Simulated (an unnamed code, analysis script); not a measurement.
**From E(q) to J by hand: EuO**

Spin spirals of EuO were computed at several wavevectors. Derive the leading couplings by hand from a few of them, and predict one that is withheld.

Method: PBEsol with U = 6 eV on Eu f (ortho-atomic projectors), PAW set soft_1, in the unnamed code.

**What experiment says.**

For EuO, rock salt (undoped EuO, earlier literature), “Growth of EuO single crystals at reduced temperatures” (2016, arxiv:1611.07465) quotes earlier work: ordering temperature (Curie temperature of pristine EuO) 69 K [literature value quoted for comparison].

## (1) Set-up

Symmetry: Fm-3m, No. 225, cubic system. Conventional cell: a = 5.144 Å, b = 5.144 Å, c = 5.144 Å, α = 90.00°, β = 90.00°, γ = 90.00°. Nearest to Eu lie 6 O at 2.57 Å. O has 6 Eu at 2.57 Å nearest. Farther neighbours and most contacts between anions are not listed.

## (2) One of the runs

input.yaml

```yaml
crystal:
  lattice:
    - [0.0, 2.57195, 2.57195]
    - [2.57195, 0.0, 2.57195]
    - [2.57195, 2.57195, 0.0]
  atoms:
    - { symbol: Eu, position: [0.0, 0.0, 0.0], spin: 6.75, spin_axis: [1.0, 0.0, 0.0] }
    - { symbol: O, position: [0.5, 0.5, 0.5] }
kpoints:
  mp_grid: { grid: [8, 8, 8] }
hamiltonian:
  xc: pbesol
  hubbard:
    projectors: ortho-atomic
    sites: [{ species: Eu, l: f, u_eff: 6.0 }]
  pseudopotentials: { kind: paw, paw: { folder: soft_1 }, xc_functional: pbe }
scf:
  occupations: { method: fermi_dirac, width: 0.05 }
  max_iter: 120
  convergence: { dr2_threshold: 1.0e-08 }
basis:
  ecutwfc: 420.0
magnetization:
  noncollinear: true
  spin_spiral: { q: [0.5, 0.5, 0.75] }
checkpoint:
  read: start
```

Launch:

```bash
> dft run input.yaml --threads 1 --pin off --max-ram 2816MiB --backend cpu --events-out ev --progress --plain --runs-dir out
```

Numbers of over 12 decimals in the logs are rounded to 6 here.

The log of the run:

```text
[...]
k-point 0: bands = [... 19 lower, 11.7448, 11.8552, 11.8684, 11.9951, 15.3814, 16.2295, 16.5308, 16.8050, ... 11 higher]
  k-point 1: bands = [... 19 lower, 11.7464, 11.8476, 11.8844, 11.9251, 15.6247, 16.1753, 16.3377, 16.8327, ... 11 higher]
  k-point 2: bands = [... 19 lower, 11.6980, 11.7996, 11.8855, 12.0014, 15.0049, 15.6899, 16.1389, 16.8027, ... 11 higher]
  k-point 511: bands = [... 19 lower, 11.7509, 11.8803, 11.9185, 12.0270, 15.3702, 15.4848, 16.4128, 16.4609, ... 11 higher]
[key lines of the parts left out:]
SCF converged after 13 iterations (10 of them on 32 bands)
Magnetization: |M| = 6.3888 μB,  M = (+6.3888, +0.0000, -0.0000) μB
Free energy (F): -9228.344868 eV
Fermi energy:    12.592877 eV
```

It took 11 min on 1 thread of Arm Neoverse V1, shared host; peak memory 1.8 GiB.

## (3) The energies

All runs are this input with another q; energies count from q = 0, for the one Eu atom of the cell, with the moments at 90° to the axis. The moment in the atom's sphere stays within 1 % of 6.75 μB.

| q (reciprocal lattice) | E(q) − E(0) (meV) |
| --- | --- |
| (0.25, 0, 0.25) | 14.85 |
| (0.5, 0, 0.5) | ? |
| (0.5, 0.25, 0.5) | 24.87 |
| (0.5, 0.25, 0.75) | 27.17 |
| (0.25, 0.25, 0.5) | 22.70 |
| (0, 0, 0.25) | 12.83 |
| (0.5, 0.5, 0.5) | 24.19 |

Wanted: the energy at q = (0.5, 0, 0.5).

## (4) The model

With E = −Σ J_ij e_i·e_j over ordered pairs of unit vectors, a spiral of cone angle θ has e_i·e_j = cos²θ + sin²θ cos(2π q·n) for atoms a lattice vector n apart. So E(q) − E(0) = sin²θ Σ_shells J_s c_s(q), with c_s(q) = Σ_n [1 − cos(2π q·n)] over the vectors of shell s; here sin²θ = 1.

The nearest 2 shells of Eu: 12 atoms at 3.64 Å and 6 atoms at 5.14 Å.

| q | c_1 | c_2 |
| --- | --- | --- |
| (0.25, 0, 0.25) | 8 | 4 |
| (0.5, 0, 0.5) | 16 | 0 |
| (0.5, 0.25, 0.5) | 14 | 6 |
| (0.5, 0.25, 0.75) | 16 | 4 |
| (0.25, 0.25, 0.5) | 12 | 8 |
| (0, 0, 0.25) | 6 | 6 |
| (0.5, 0.5, 0.5) | 12 | 12 |

## (5) Solving for the couplings

2 wavevectors fix 2 couplings:

- 16 J_1 + 4 J_2 = 27.17 meV, at q = (0.5, 0.25, 0.75)
- 12 J_1 + 8 J_2 = 22.70 meV, at q = (0.25, 0.25, 0.5)

The solution is J_1 = 1.58 meV and J_2 = 0.464 meV. The other points test it:

| q | from the model (meV) | computed (meV) |
| --- | --- | --- |
| (0.25, 0, 0.25) | 14.51 | 14.85 |
| (0.5, 0.25, 0.5) | 24.94 | 24.87 |
| (0, 0, 0.25) | 12.28 | 12.83 |
| (0.5, 0.5, 0.5) | 24.56 | 24.19 |

At the withheld point, 16 × (1.58) + 0 × (0.464) = 25.3 meV.

## (6) An ordering temperature

In mean field, classical unit spins order at k_BT = (2/3) J(q*), where J(q) = J(0) − Σ J_s c_s(q) and q* makes it largest. Here J(0) = 12 × (1.58) + 6 × (0.464) = 21.8 meV. No wavevector on a grid of twelfths raises it, so q* = 0. T = 2 × 21.77 / (3 × 0.08617) = 168 K.

## (7) Summary of results

| Quantity | Value |
| --- | --- |
| predicted at the withheld point | 25.3 meV |
| computed there | 25.5 meV |
| J_1 | 1.58 meV |
| J_2 | 0.464 meV |
| mean-field temperature by hand | 168 K |

What this shows: The model predicts 25.3 meV at the withheld point, and the run gave 25.5 meV, a miss of 0.57 % of the energy range. The points that fix the couplings were chosen among well-conditioned sets, weighing the miss at the visible test points against simple coefficients; there 2 shells miss by up to 0.55 meV, 2.0 % of the range. A least-squares fit of 5 shells to the points with a result, r.m.s. miss 0.026 meV, gives J_1 = 1.53 and J_2 = 0.425 meV and 169 K. Mean field leaves out fluctuations and runs high. No spin–orbit coupling is included.

Calculation against experiment:

```
                quantity  measured  mean field, by hand
ordering temperature (K)        69       168 (+144.1 %)
```

Measured values from arxiv:1611.07465 (2016).

How well it matches: The ordering temperature is off by +144.1 %: a clear miss. Mean-field temperatures run high for given couplings and spin length. No cell relaxation is part of this session.

[Logs and program files are shortened in this print: banners, set-up blocks, solver, clock and traceback lines can be left out without a mark of their own.]

[Logs are printed without paths, hosts, clocks, repeated set-up lines and the standing remarks that a program may print on its own settings, such as how far it seeks lower states.]

[Hosts, paths, dates, database ids (printed as entryN), source tags and the programs' standing remarks are cut or masked in the printed files.]
